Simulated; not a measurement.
**2H-HfCl2 bilayer (2H stacking) in a perpendicular field**

What dipole does a perpendicular field induce in the 2H-HfCl2 bilayer (2H stacking), and does the gap follow? A positive field points along +c.

Program: an electronic-structure code. Level of theory: plane-wave DFT, PBE-D3(BJ), built-in PAW. Results are calculated unless marked as measured.

## (1) Starting point

The cell holds 6 atoms: 4 Cl and 2 Hf. Cell: a = 3.561 Å, b = 3.561 Å, c = 51.217 Å, α = 90.0°, β = 90.0°, γ = 120.0°. Regions: layer 1: 2H-HfCl2, 3 atoms (2 Cl and 1 Hf); layer 2: 2H-HfCl2, 3 atoms (2 Cl and 1 Hf). Vacuum lies along c.

## (2) Relaxing the slab

The starting cell is a guess, so the in-plane lattice and the atoms are relaxed first, with the slab cut off from its images along the normal.

Input file input.yaml:

```yaml
crystal:
  lattice:
    - [3.5607, 0.0, 0.0]
    - [-1.78035, 3.0836566553, 0.0]
    - [0.0, 0.0, 51.2169069182]
  atoms:
    - { symbol: Cl, position: [0.3333333333, 0.6666666667, 0.4012346945] }
    - { symbol: Hf, position: [0.0, 0.0, 0.4354856252] }
    - { symbol: Cl, position: [0.3333333333, 0.6666666667, 0.4697365559] }
    - { symbol: Cl, position: [0.0, 0.0, 0.5302634441] }
    - { symbol: Hf, position: [0.3333333333, 0.6666666667, 0.5645143748] }
    - { symbol: Cl, position: [0.0, 0.0, 0.5987653055] }
  periodic: [true, true, false]
kpoints:
  mp_grid: { grid: [12, 12, 1] }
hamiltonian:
  xc: pbe
  dispersion: d3bj
scf:
  occupations: { method: fermi_dirac, width: 0.05 }
  convergence: { dr2_threshold: 1.0e-09 }
relax:
  f_tol: 0.004
  max_steps: 90
  cell: {}
output:
  write_potential: true
  write_density: true
  volumetric_format: npy
```

The run is started by

```sh
dft run input.yaml --threads 2 --pin off --max-ram 3072MiB --backend cpu --events-out ev --progress --plain --runs-dir out
```

Numbers of over 12 decimals in the logs are rounded to 6 here.

The program printed:

```text
Warning: relax.cell: scf.convergence.dr2_threshold = 1e-9 eV is looser than the 1.48261652909e-10 eV advised for a relaxation that steers and ends on the stress (1e-10 eV for each atom of the cell: 6, times the square of relax.cell.stress_2d_tol = 0.05 N/m over 20.1 Å (the atoms' height at the walk's start and 5 Å past either face), 2.485e-2 GPa, over a crystal's default 0.05). What an SCF threshold leaves in a stress goes as its square root, and in the free energy as the threshold itself, and one threshold admits the most on a small cell: [figures from the program's tests cut] Set scf.convergence.dr2_threshold to 1.48261652909e-10 eV or tighter. [rest of the remark cut]
Engine: dft, aarch64-unknown-linux-gnu
Pseudopotentials: kind: paw
Pseudopotential: Cl, paw, valence charge 7, recommended cutoff 420 eV (normal), Cl.paw
Pseudopotential: Hf, paw, valence charge 26, recommended cutoff 420 eV (normal), Hf.paw
Functional definition: PBE
  parameter kappa = 0.804
  parameter beta = 0.066725
  exchange = pbe_x(kappa = kappa, mu = beta*pi^2/3)
  correlation = pbe_c(beta = beta)
Crystal: 6 atoms, lattice volume = 562.360 Å³
Basis set: ecut = 420 eV, 10845 PW (Γ), exchange–correlation on 48×48×720 points (8 copies of the dense FFT grid, shifted against one another)
Bands: 48, of which v1, the nominal top of the filled ones, is band 40 counted from 1 (39 counted from 0)
Symmetry: 12 space group operations
Space group: P-3m1 (ITA 164), of the structure as read, at distance tolerance 8.3e-5 Å
k-points: 19 of 144
Non-local potential: Cl, projectors of the file, l = 0: 2, l = 1: 2, l = 2: 2
Non-local potential: Hf, projectors of the file, l = 0: 3, l = 1: 2, l = 2: 2, l = 3: 3
PAW form: soft (Blöchl's): semilocal exchange-correlation on the pseudo side does not see the compensation charge
PAW one-centre angular grid: Cl, 110 points (default); XC on 64 Gauss nodes
PAW one-centre angular grid: Hf, 590 points (default); XC on 64 Gauss nodes
Initial density: superposition of atomic densities (neutral atoms: chi_scale 0, normalization atom), corrected by the library's trained network
Initial wavefunctions: pseudopotential atomic-orbital guess
Functional: x = pbe(κ = 0.804, μ = 0.219515), c = pbe(β = 0.066725)
SCF iter   1: F=—  HF=-35770.456932 eV  |F-HF|=—  |Δ(HF+E_count)|=         —  Δρ=2.21e-3  dr2=3.76e-2  ethr=1.77e-3  ⟨swp⟩=12.1  Hψ=4993  notcnv=0
preconditioner: auto → Resta (q_TF=auto, 1.971 Å⁻¹)  ε∞=2.0  [insulator: Δε(μ)=1.051 eV  Ē_g=12.405 eV  σ=0.050 eV  W_gap=1.00  n_scr=32 (ndim 8)  ℏωp=12.5 eV  f_vac=0.742  D(μ)=0.00/eV (n_scr^D=0)  ε∞_Penn≈2.0  vacuum switching on, ρ_ref=1.1e-2 e/Å³]
SCF iter   2: F=—  HF=-35770.457227 eV  |F-HF|=—  |Δ(HF+E_count)|=   2.96e-4  Δρ=1.06e-3  dr2=7.66e-3  ethr=4.70e-5  ⟨swp⟩=3.2  Hψ=2452  notcnv=0  defer=39
SCF iter   3: F=—  HF=-35770.458643 eV  |F-HF|=—  |Δ(HF+E_count)|=   1.42e-3  Δρ=4.64e-4  dr2=2.41e-3  ethr=9.58e-6  ⟨swp⟩=3.4  Hψ=1930  notcnv=0  defer=39
SCF iter   4: F=—  HF=-35770.458868 eV  |F-HF|=—  |Δ(HF+E_count)|=   2.26e-4  Δρ=1.49e-4  dr2=2.11e-4  ethr=3.01e-6  ⟨swp⟩=3.7  Hψ=2002  notcnv=0  defer=39
SCF iter   5: F=—  HF=-35770.458900 eV  |F-HF|=—  |Δ(HF+E_count)|=   3.14e-5  Δρ=6.28e-5  dr2=4.35e-5  ethr=2.64e-7  ⟨swp⟩=3.2  Hψ=1570  notcnv=0  defer=39
SCF iter   6: F=—  HF=-35770.458866 eV  |F-HF|=—  |Δ(HF+E_count)|=   3.35e-5  Δρ=1.76e-5  dr2=2.05e-6  ethr=5.44e-8  ⟨swp⟩=3.2  Hψ=1837  notcnv=0  defer=39
SCF iter   7: F=—  HF=-35770.458933 eV  |F-HF|=—  |Δ(HF+E_count)|=   6.69e-5  Δρ=7.01e-6  dr2=2.07e-7  ethr=2.56e-9  ⟨swp⟩=3.2  Hψ=2060  notcnv=0  defer=39
SCF iter   8: F=—  HF=-35770.458934 eV  |F-HF|=—  |Δ(HF+E_count)|=   4.99e-7  Δρ=2.86e-6  dr2=2.89e-8  ethr=2.59e-10  ⟨swp⟩=3.5  Hψ=2068  notcnv=0  defer=39
SCF iter   9: F=—  HF=-35770.458934 eV  |F-HF|=—  |Δ(HF+E_count)|=   1.99e-7  Δρ=4.35e-7  dr2=1.21e-9  ethr=3.61e-11  ⟨swp⟩=2.9  Hψ=1755  notcnv=0  defer=39
SCF iter  10: F=-35770.458934 eV  HF=-35770.458934 eV  |F-HF|=6.40e-10  |Δ(HF+E_count)|=   1.03e-9  Δρ=1.15e-7  dr2=3.83e-11  ethr=1.25e-12  ⟨swp⟩=11.7  Hψ=7368  notcnv=0
SCF 1 converged in 10 iterations: F = -35770.458934 eV  dr2 = 3.83e-11
  greatest PAW one-centre occupation: 0.998 electrons in one spin orbital (limit 2), on the Hf atom at site 4 (counted from 0), in its partial waves of l = 3
relax step   1: F+E_penalty+E_count = -35770.45893382 eV  Δ(F+E_penalty+E_count) = +0.000e0 eV  max|allowed force component| = 8.054e-1 eV/Å  Δτ_max = 0.0000 Å  P = -15.301 N/m  Ω = 562.360 Å³  fix = [c, alpha, beta]  reactions: c -0.000 N/m  (10 SCF iters, accepted)
Crystal: 6 atoms, lattice volume = 507.866 Å³
Basis set: ecut = 420 eV, 9987 PW (Γ), exchange–correlation on 48×48×720 points (8 copies of the dense FFT grid, shifted against one another)
Initial density: handed on by an earlier stage of this run
Initial wavefunctions: those handed on with the density
iter 1 solved again at ethr=8.24e-4 eV; its pass at ethr=3.10e-3 eV (dr2=6.59e-1 eV) is discarded
SCF iter   1: F=—  HF=-35771.338850 eV  |F-HF|=—  |Δ(HF+E_count)|=         —  Δρ=5.62e-3  dr2=6.58e-1  ethr=8.24e-4  ⟨swp⟩=2.0  Hψ=6002  notcnv=0
preconditioner: auto → Resta (q_TF=auto, 2.005 Å⁻¹)  ε∞=2.1  [insulator: Δε(μ)=1.278 eV  Ē_g=12.860 eV  σ=0.050 eV  W_gap=1.00  n_scr=32 (ndim 8)  ℏωp=13.2 eV  f_vac=0.744  D(μ)=0.00/eV (n_scr^D=0)  ε∞_Penn≈2.1  vacuum switching on, ρ_ref=1.2e-2 e/Å³]
SCF iter   2: F=—  HF=-35771.201545 eV  |F-HF|=—  |Δ(HF+E_count)|=   1.37e-1  Δρ=2.35e-3  dr2=4.05e-2  ethr=8.22e-4  ⟨swp⟩=4.2  Hψ=1686  notcnv=0
SCF iter   3: F=—  HF=-35771.190328 eV  |F-HF|=—  |Δ(HF+E_count)|=   1.12e-2  Δρ=9.72e-4  dr2=4.29e-3  ethr=5.07e-5  ⟨swp⟩=3.1  Hψ=2179  notcnv=0  defer=44
SCF iter   4: F=—  HF=-35771.190072 eV  |F-HF|=—  |Δ(HF+E_count)|=   2.56e-4  Δρ=2.19e-4  dr2=2.64e-4  ethr=5.37e-6  ⟨swp⟩=2.9  Hψ=1783  notcnv=0  defer=44
SCF iter   5: F=—  HF=-35771.190125 eV  |F-HF|=—  |Δ(HF+E_count)|=   5.30e-5  Δρ=7.41e-5  dr2=5.77e-5  ethr=3.30e-7  ⟨swp⟩=3.4  Hψ=1859  notcnv=0  defer=44
SCF iter   6: F=—  HF=-35771.190160 eV  |F-HF|=—  |Δ(HF+E_count)|=   3.51e-5  Δρ=4.47e-5  dr2=4.55e-5  ethr=7.21e-8  ⟨swp⟩=3.4  Hψ=1885  notcnv=0  defer=44
SCF iter   7: F=—  HF=-35771.190153 eV  |F-HF|=—  |Δ(HF+E_count)|=   6.36e-6  Δρ=2.00e-5  dr2=7.01e-6  ethr=5.68e-8  ⟨swp⟩=2.7  Hψ=1141  notcnv=0  defer=44
SCF iter   8: F=—  HF=-35771.190215 eV  |F-HF|=—  |Δ(HF+E_count)|=   6.12e-5  Δρ=5.64e-6  dr2=5.00e-7  ethr=8.76e-9  ⟨swp⟩=3.1  Hψ=1587  notcnv=0  defer=44
[...]
SCF iter   6: F=—  HF=-35771.255702 eV  |F-HF|=—  |Δ(HF+E_count)|=   3.56e-6  Δρ=3.64e-5  dr2=4.83e-6  ethr=1.57e-7  ⟨swp⟩=3.9  Hψ=2032  notcnv=0  defer=4
SCF iter   7: F=—  HF=-35771.255765 eV  |F-HF|=—  |Δ(HF+E_count)|=   6.29e-5  Δρ=7.30e-6  dr2=2.36e-7  ethr=6.03e-9  ⟨swp⟩=3.1  Hψ=2042  notcnv=0  defer=3
SCF iter   8: F=—  HF=-35771.255765 eV  |F-HF|=—  |Δ(HF+E_count)|=   4.76e-8  Δρ=4.16e-6  dr2=6.26e-8  ethr=2.94e-10  ⟨swp⟩=3.4  Hψ=2213  notcnv=0  defer=3
SCF iter   9: F=—  HF=-35771.255765 eV  |F-HF|=—  |Δ(HF+E_count)|=   8.80e-8  Δρ=1.12e-6  dr2=5.13e-9  ethr=7.83e-11  ⟨swp⟩=3.1  Hψ=1763  notcnv=0  defer=3
SCF iter  10: F=-35771.255765 eV  HF=-35771.255765 eV  |F-HF|=1.89e-10  |Δ(HF+E_count)|=   2.34e-9  Δρ=2.35e-7  dr2=2.57e-10  ethr=1.25e-12  ⟨swp⟩=13.2  Hψ=8350  notcnv=0
SCF 3 converged in 10 iterations: F = -35771.255765 eV  dr2 = 2.57e-10
relax step   3: F+E_penalty+E_count = -35771.25576489 eV  Δ(F+E_penalty+E_count) = -6.555e-2 eV  max|allowed force component| = 3.050e-1 eV/Å  Δτ_max = 0.1928 Å  P = +1.918 N/m  Ω = 476.360 Å³  energy of the carried Pulay correction = +1.830e-3 eV  fix = [c, alpha, beta]  reactions: c +0.000 N/m  (10 SCF iters, accepted)
[...]
relax step   4: F+E_penalty+E_count = -35771.28913627 eV  Δ(F+E_penalty+E_count) = -3.337e-2 eV  max|allowed force component| = 3.151e-2 eV/Å  Δτ_max = 0.1460 Å  P = -0.292 N/m  Ω = 488.467 Å³  energy of the carried Pulay correction = +1.554e-3 eV  fix = [c, alpha, beta]  reactions: c -0.000 N/m  (10 SCF iters, accepted)
[...]
relax step   5: F+E_penalty+E_count = -35771.29160453 eV  Δ(F+E_penalty+E_count) = -2.468e-3 eV  max|allowed force component| = 1.238e-2 eV/Å  Δτ_max = 0.0412 Å  P = -0.060 N/m  Ω = 488.001 Å³  energy of the carried Pulay correction = +1.565e-3 eV  fix = [c, alpha, beta]  reactions: c -0.000 N/m  (9 SCF iters, accepted)
[...]
relax step   6: F+E_penalty+E_count = -35771.29211329 eV  Δ(F+E_penalty+E_count) = -5.088e-4 eV  max|allowed force component| = 9.573e-3 eV/Å  Δτ_max = 0.0373 Å  P = -0.039 N/m  Ω = 488.025 Å³  energy of the carried Pulay correction = +1.564e-3 eV  fix = [c, alpha, beta]  reactions: c -0.000 N/m  (9 SCF iters, accepted)
[...]
relax step   7: F+E_penalty+E_count = -35771.29217105 eV  Δ(F+E_penalty+E_count) = -5.775e-5 eV  max|allowed force component| = 3.553e-3 eV/Å  Δτ_max = 0.0074 Å  P = +0.026 N/m  Ω = 487.857 Å³  energy of the carried Pulay correction = +1.568e-3 eV  fix = [c, alpha, beta]  reactions: c +0.000 N/m  (8 SCF iters, accepted)
Initial wavefunctions: pseudopotential atomic-orbital guess (no wavefunctions were taken with the density)
iter 1 solved again at ethr=1.41e-7 eV; its pass at ethr=3.10e-3 eV (dr2=1.13e-4 eV) is discarded
SCF iter   1: F=—  HF=-35771.290784 eV  |F-HF|=—  |Δ(HF+E_count)|=         —  Δρ=4.10e-5  dr2=9.58e-7  ethr=1.41e-7  ⟨swp⟩=6.9  Hψ=9936  notcnv=0
preconditioner: auto → Resta (q_TF=auto, 2.018 Å⁻¹)  ε∞=2.1  [insulator: Δε(μ)=0.899 eV  Ē_g=12.845 eV  σ=0.050 eV  W_gap=1.00  n_scr=32 (ndim 8)  ℏωp=13.4 eV  f_vac=0.741  D(μ)=0.00/eV (n_scr^D=0)  ε∞_Penn≈2.1  vacuum switching on, ρ_ref=1.2e-2 e/Å³]
SCF iter   2: F=—  HF=-35771.290650 eV  |F-HF|=—  |Δ(HF+E_count)|=   1.34e-4  Δρ=3.34e-5  dr2=3.01e-6  ethr=1.20e-9  ⟨swp⟩=4.1  Hψ=2750  notcnv=0
SCF iter   3: F=—  HF=-35771.290649 eV  |F-HF|=—  |Δ(HF+E_count)|=   5.47e-7  Δρ=1.46e-5  dr2=3.09e-7  ethr=1.20e-9  ⟨swp⟩=2.7  Hψ=1853  notcnv=0
SCF iter   4: F=—  HF=-35771.290649 eV  |F-HF|=—  |Δ(HF+E_count)|=   2.01e-7  Δρ=5.81e-6  dr2=1.03e-7  ethr=3.86e-10  ⟨swp⟩=3.1  Hψ=2129  notcnv=0
SCF iter   5: F=—  HF=-35771.290649 eV  |F-HF|=—  |Δ(HF+E_count)|=   2.46e-8  Δρ=1.63e-6  dr2=2.98e-9  ethr=1.28e-10  ⟨swp⟩=3.0  Hψ=1876  notcnv=0
SCF iter   6: F=-35771.290649 eV  HF=-35771.290649 eV  |F-HF|=4.07e-10  |Δ(HF+E_count)|=   5.36e-9  Δρ=3.77e-7  dr2=5.91e-10  ethr=1.25e-12  ⟨swp⟩=16.7  Hψ=8632  notcnv=0
SCF 8 converged in 6 iterations: F = -35771.290649 eV  dr2 = 5.91e-10
relax step   8: F+E_penalty+E_count = -35771.29064948 eV  Δ(F+E_penalty+E_count) = +1.522e-3 eV  max|allowed force component| = 3.822e-3 eV/Å  Δτ_max = 0.0000 Å  P = +0.024 N/m  Ω = 487.857 Å³  fix = [c, alpha, beta]  reactions: c +0.000 N/m  stress off target by 2.44e-2 N/m on what of the cell is left free  SCF on the basis re-selected at this cell (its energy is not comparable with the rows above)  (6 SCF iters)
basis re-selected at this cell: Δ(F+E_penalty+E_count) = +1.522e-3 eV, ΔP = -0.001 N/m vs the last step (what re-selecting the basis moved, of the pressure what is left beyond the Pulay correction that the steps carried, after the strain that the cell walked since its last selection, with what the two solves' SCF thresholds leave and, on support functions, any second-order correction that the steps lacked; it is no m [...]
SCF converged after 6 iterations
Free energy (F): -35771.290649 eV
Harris-Foulkes:  -35771.290649 eV  (|F-HF|=4.07e-10)
Internal energy: -35771.290637 eV  (E = F + TS)
E sigma→0 (E₀):  -35771.290643 eV
Entropy (-TS):   -0.000013 eV (-0.002 meV/atom)
Fermi energy:    -3.278732 eV
--- Per-component energies (eV) ---
  E_band       = -1573.624197
  E_kinetic    = 1495.082112
  E_local      = -553025.830643  (includes V_loc(G=0)·N_el)
  E_nonlocal   = -2375.586217
  E_hartree    = 275244.132577
  E_xc         = -1029.172190
  E_vxc        = -1022.045893  (∫ρ·V_xc dr)
  E_paw        = -16489.185969  (= ΣΔE_a)
  E_vpaw       = 2866.481801  (= ΣTr[D̂ρ^β])
  E_aug_tail   = 0.000353  (compensation charges beyond the density's cutoff)
  E_ewald      = 260410.824970
  E_disp       = -1.555629  (pairwise vdW)
  E_smearing   = -0.000013  (= −TS)
  E_closure    = 0.000000  (closes the sum)
  Σ components = -35771.290649   (vs F -35771.290649, Δ=0.00e0)
--- Forces (eV/Å), atoms counted from 1 ---
  atom   1  Cl     0.00000000    -0.00000000    -0.00283048
  atom   2  Hf    -0.00000000     0.00000000    -0.00175976
  atom   3  Cl     0.00000000    -0.00000000     0.00382224
  atom   4  Cl     0.00000000     0.00000000    -0.00382224
  atom   5  Hf     0.00000000     0.00000000     0.00175976
  atom   6  Cl    -0.00000000     0.00000000     0.00283048
  max |Σ_I F_I| component: 2.31e-18 eV/Å
--- 2D stress c σ (N/m, compression-positive) ---
        0.024411      -0.000000       0.000000
        0.000000       0.024411       0.000000
        0.000000       0.000000       0.000000
  P = ½ c Tr σ = 0.0244 N/m
--- Band table (eV; the first three rows and the last of 19) ---
  k-point 0: bands = [... 36 lower, -8.0884, -8.0884, -4.7243, -4.4157, -2.3614, -2.3614, -2.3218, -2.3218, ... 4 higher]
  k-point 1: bands = [... 36 lower, -8.2090, -8.1766, -4.6703, -4.4294, -2.4920, -2.4702, -2.2568, -2.2143, ... 4 higher]
  k-point 2: bands = [... 36 lower, -8.3746, -8.3522, -4.6047, -4.5339, -2.7147, -2.5280, -1.9237, -1.8768, ... 4 higher]
  k-point 18: bands = [... 36 lower, -9.3091, -9.3091, -3.7301, -3.6833, -1.5102, -1.1307, -1.0434, -1.0434, ... 4 higher]
  the weakly bound empty levels are not read free of the cell's end (no_gap_told)
--- Relaxed structure (7 steps of the walk, 7 accepted, 1 SCFs on fresh bases) ---
  F+E_penalty+E_count = -35771.29064948 eV   max|allowed force component| = 3.822e-3 eV/Å   (the final SCF, on the basis selected at the relaxed cell)
  cell:  # Å, volume = 487.8570 Å³
    - [3.316456, 0, 0]
    - [-1.658228, 2.872135, 0]
    - [0, 0, 51.2169069182]
  atoms:
    - { symbol: Cl, position: [0.333333, 0.666667, 0.402407] }
    - { symbol: Hf, position: [9.680554518270896e-18, -5.0885221963063393e-17, 0.436291] }
    - { symbol: Cl, position: [0.333333, 0.666667, 0.470081] }
    - { symbol: Cl, position: [9.068329065655756e-18, -5.088522196306341e-17, 0.529919] }
    - { symbol: Hf, position: [0.333333, 0.666667, 0.563709] }
    - { symbol: Cl, position: [8.627685267419572e-18, -5.088522196306341e-17, 0.597593] }
```

The job ended after 4.2 min (2 threads of Arm Neoverse N1, shared host; peak memory 0.94 GiB).

Relaxation path:

| step | energy less that of the first step (eV) | largest force component (eV/Å) | volume (Å³) |
| --- | --- | --- | --- |
| 1 | 0.0000 | 0.8054 | 562.36 |
| 2 | -0.7313 | 0.5025 | 507.87 |
| 3 | -0.7968 | 0.3050 | 476.36 |
| 4 | -0.8302 | 0.0315 | 488.47 |
| 5 | -0.8327 | 0.0124 | 488.00 |
| 6 | -0.8332 | 0.0096 | 488.02 |
| 7 | -0.8332 | 0.0036 | 487.86 |
| 8* | -0.8317 | 0.0038 | 487.86 |

Relaxation steps marked * repeat the geometry before them on a plane-wave basis chosen anew for their cell, so energy and pressure can jump there.

The run keeps the 12 symmetry operations that it works with, so distortions that break them were not tested.

| cell as run | before | after | change |
| --- | --- | --- | --- |
| a (Å) | 3.561 | 3.316 | -6.9 % |
| b (Å) | 3.561 | 3.316 | -6.9 % |

The atoms that moved most (Å, along periodic axes as changes of fractional coordinates times the final cell, across vacuum about the mean position):

| atom | dx | dy | dz | length |
| --- | --- | --- | --- | --- |
| Cl6 | 0.000 | 0.000 | -0.060 | 0.060 |
| Cl1 | 0.000 | 0.000 | 0.060 | 0.060 |
| Hf2 | 0.000 | 0.000 | 0.041 | 0.041 |
| Hf5 | 0.000 | 0.000 | -0.041 | 0.041 |
| Cl3 | 0.000 | 0.000 | 0.018 | 0.018 |
| Cl4 | 0.000 | 0.000 | -0.018 | 0.018 |

Final coordinates:

```cif
data_structure
_symmetry_space_group_name_H-M 'P 1'
_symmetry_Int_Tables_number 1
_cell_length_a 3.3165
_cell_length_b 3.3165
_cell_length_c 51.2169
_cell_angle_alpha 90.000
_cell_angle_beta 90.000
_cell_angle_gamma 120.000
_cell_volume 487.86
loop_
_atom_site_label
_atom_site_type_symbol
_atom_site_fract_x
_atom_site_fract_y
_atom_site_fract_z
_atom_site_occupancy
Cl1 Cl 0.33333 0.66667 0.40241 1
Hf2 Hf 0.00000 0.00000 0.43629 1
Cl3 Cl 0.33333 0.66667 0.47008 1
Cl4 Cl 0.00000 0.00000 0.52992 1
Hf5 Hf 0.33333 0.66667 0.56371 1
Cl6 Cl 0.00000 0.00000 0.59759 1
```

The lattice constant a goes from 3.561 to 3.316 Å.

[end of part 1 of 3]

[Logs are printed without paths, hosts, clocks, repeated set-up lines and the standing remarks that a program may print on its own settings, such as how far it seeks lower states.]

[Hosts, paths, dates, database ids (printed as entryN), source tags and the programs' standing remarks are cut or masked in the printed files.]

[Maps of the electrostatic potential energy from the program leave out the sawtooth potential of an applied field or a dipole correction, so their vacuum need not be flat; planar profiles and work functions include it.]
